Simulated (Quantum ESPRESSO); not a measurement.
**Worked example: self-consistent single point of InAg3 (Cmmm, 4 atoms in the cell) in Quantum ESPRESSO**

Method: PBEsol, PSlibrary ultrasoft (PBE) pseudopotentials (plane waves; Quantum ESPRESSO).

This input was run:

```fortran
&CONTROL
    calculation = 'scf'
    prefix = 'inag3'
    outdir = './tmp'
    pseudo_dir = './'
    tprnfor = .true.
    tstress = .true.
/
&SYSTEM
    ibrav = 0
    nat = 4
    ntyp = 2
    ecutwfc = 50
    ecutrho = 300
    occupations = 'smearing'
    smearing = 'methfessel-paxton'
    degauss = 0.0099958
    input_dft = 'pbesol'
/
&ELECTRONS
    conv_thr = 1.0e-11
/
ATOMIC_SPECIES
In   114.8180  In.pbe-dn-rrkjus_psl.1.0.0.UPF
Ag   107.8682  Ag.pbe-n-rrkjus_psl.1.0.0.UPF
ATOMIC_POSITIONS {crystal}
In    0.00000000    0.00000000    0.00000000
Ag    0.50000000    0.50000000    0.74287000
Ag    0.50000000    0.50000000    0.25713000
Ag    0.00000000    0.00000000    0.50000000
K_POINTS {automatic}
9 9 2  0 0 0
CELL_PARAMETERS {angstrom}
   1.55190500    -2.59615000     0.00000000
   1.55190500     2.59615000     0.00000000
   0.00000000     0.00000000     9.85995000
```

Output (repeated stretches shortened):

```
     file In.pbe-dn-rrkjus_psl.1.0.0.UPF: wavefunction(s)  5S 4D renormalized
     file Ag.pbe-n-rrkjus_psl.1.0.0.UPF: wavefunction(s)  5S renormalized

     Message from routine setup:
     using ibrav=0 with symmetry is DISCOURAGED, use correct ibrav instead
     G-vector sticks info
     --------------------
     sticks:   dense  smooth     PW     G-vecs:    dense   smooth      PW
     Sum         683     455    151                47045    25613    4705

     bravais-lattice index     =            0
     lattice parameter (alat)  =       5.7157  a.u.
     unit-cell volume          =     536.1622 (a.u.)^3
     number of atoms/cell      =            4
     number of atomic types    =            2
     number of electrons       =        46.00
     number of Kohn-Sham states=           28
     kinetic-energy cutoff     =      50.0000  Ry
     charge density cutoff     =     300.0000  Ry
     scf convergence threshold =      1.0E-11
     mixing beta               =       0.7000
     number of iterations used =            8  plain     mixing
     Exchange-correlation= PBESOL
                           (   1   4  10   8   0   0   0)

     crystal axes: (cart. coord. in units of alat)
               a(1) = (   0.513089  -0.858336   0.000000 )
               a(2) = (   0.513089   0.858336   0.000000 )
               a(3) = (   0.000000   0.000000   3.259883 )

     reciprocal axes: (cart. coord. in units 2 pi/alat)
               b(1) = (  0.974490 -0.582523  0.000000 )
               b(2) = (  0.974490  0.582523 -0.000000 )
               b(3) = ( -0.000000  0.000000  0.306759 )

     ./In.pbe-dn-rrkjus_psl.1.0.0.UPF
     Pseudo is Ultrasoft + core correction, Zval = 13.0
     Using radial grid of 1241 points,  6 beta functions with:
     Q(r) pseudized with 0 coefficients

     ./Ag.pbe-n-rrkjus_psl.1.0.0.UPF
     Pseudo is Ultrasoft + core correction, Zval = 11.0
     Using radial grid of 1237 points,  6 beta functions with:
     Q(r) pseudized with 0 coefficients

     atomic species   valence    mass     pseudopotential
     In               13.00   114.81800     In( 1.00)
     Ag               11.00   107.86820     Ag( 1.00)

      8 Sym. Ops., with inversion, found

   Cartesian axes

     site n.     atom                  positions (alat units)
         1        In     tau(   1) = (   0.0000000   0.0000000   0.0000000  )
         2        Ag     tau(   2) = (   0.5130887   0.0000000   2.4216695  )
         3        Ag     tau(   3) = (   0.5130887   0.0000000   0.8382138  )
         4        Ag     tau(   4) = (   0.0000000   0.0000000   1.6299416  )

     number of k points=    50  Methfessel-Paxton smearing, width (Ry)=  0.0100
                       cart. coord. in units 2pi/alat
        k(    1) = (   0.0000000   0.0000000   0.0000000), wk =   0.0123457
        k(    2) = (   0.0000000   0.0000000  -0.1533797), wk =   0.0123457
        k(    3) = (   0.1082767   0.0647247   0.0000000), wk =   0.0493827
   [... 47 lines left out ...]

     Dense  grid:    47045 G-vectors     FFT dimensions: (  32,  32, 108)

     Smooth grid:    25613 G-vectors     FFT dimensions: (  25,  25,  90)

     Initial potential from superposition of free atoms

     starting charge      45.9952, renormalised to      46.0000

     Self-consistent Calculation

     iteration #  1     ecut=    50.00 Ry     beta= 0.70
     Davidson diagonalization with overlap
     ethr =  1.00E-02,  avg # of iterations =  4.0

     Threshold (ethr) on eigenvalues was too large:
     Diagonalizing with lowered threshold

     Davidson diagonalization with overlap
     ethr =  4.28E-05,  avg # of iterations =  8.4

     total energy              =    -392.04392311 Ry
     estimated scf accuracy    <       0.03822061 Ry

     iteration #  2     ecut=    50.00 Ry     beta= 0.70
     Davidson diagonalization with overlap
     ethr =  8.31E-05,  avg # of iterations =  2.8

     total energy              =    -392.04150682 Ry
     estimated scf accuracy    <       0.06481653 Ry

     iteration #  3     ecut=    50.00 Ry     beta= 0.70
     Davidson diagonalization with overlap
     ethr =  8.31E-05,  avg # of iterations =  2.6

     total energy              =    -392.04669074 Ry
     estimated scf accuracy    <       0.10663221 Ry

   [... 7 blocks of this kind left out ...]

     iteration # 11     ecut=    50.00 Ry     beta= 0.70
     Davidson diagonalization with overlap
     ethr =  2.23E-12,  avg # of iterations =  2.1

     total energy              =    -392.05963280 Ry
     estimated scf accuracy    <          3.1E-11 Ry

     iteration # 12     ecut=    50.00 Ry     beta= 0.70
     Davidson diagonalization with overlap
     ethr =  1.00E-13,  avg # of iterations =  4.2

     End of self-consistent calculation

          k = 0.0000 0.0000 0.0000 (  3209 PWs)   bands (ev):

    -3.4215  -3.3310  -3.2154  -2.9193  -2.8784   1.9950   5.1066   5.2400
     5.6648   6.5443   6.5899   6.7457   6.8560   6.9808   7.0682   7.1923
     7.2697   7.4380   7.5200   7.6294   7.7077   8.0459   8.4351  10.1008
    12.4670  19.8851  20.2138  23.3096

          k = 0.0000 0.0000-0.1534 (  3234 PWs)   bands (ev):

    -3.4220  -3.3309  -3.2156  -2.9196  -2.8786   2.0252   4.5016   5.6193
     5.7926   6.4755   6.7445   6.8577   6.9597   7.0620   7.1920   7.2033
     7.4112   7.5598   7.6248   7.7134   7.8905   8.0444   8.1700   8.4145
    14.8104  16.1984  23.4103  23.7391

   [... 48 blocks of this kind left out ...]

     the Fermi energy is    11.4420 ev

!    total energy              =    -392.05963280 Ry
     estimated scf accuracy    <          1.5E-12 Ry
     smearing contrib. (-TS)   =      -0.00010598 Ry
     internal energy E=F+TS    =    -392.05952683 Ry

     The total energy is F=E-TS. E is the sum of the following terms:
     one-electron contribution =     -56.01758384 Ry
     hartree contribution      =      74.79132498 Ry
     xc contribution           =    -112.08097184 Ry
     ewald contribution        =    -298.75229612 Ry

     convergence has been achieved in  12 iterations

     Forces acting on atoms (cartesian axes, Ry/au):

     atom    1 type  1   force =     0.00000000    0.00000000    0.00000000
     atom    2 type  2   force =     0.00000000    0.00000000   -0.00306841
     atom    3 type  2   force =     0.00000000    0.00000000    0.00306841
     atom    4 type  2   force =     0.00000000    0.00000000    0.00000000

     Total force =     0.004339     Total SCF correction =     0.000001

          total   stress  (Ry/bohr**3)                   (kbar)     P=      -71.34
  -0.00044260   0.00000000   0.00000000          -65.11        0.00        0.00
   0.00000000  -0.00050024   0.00000000            0.00      -73.59        0.00
   0.00000000   0.00000000  -0.00051208            0.00        0.00      -75.33

   JOB DONE.
```

The run converged in 12 iterations.

The starting cell comes from a database of computed structures (which also holds hypothetical and non-ambient phases and stackings), without a prior relaxation at this level. With a pressure of about -7 GPa the cell is away from its equilibrium volume at this level.

Cost on one core of a shared machine: roughly 60 s.
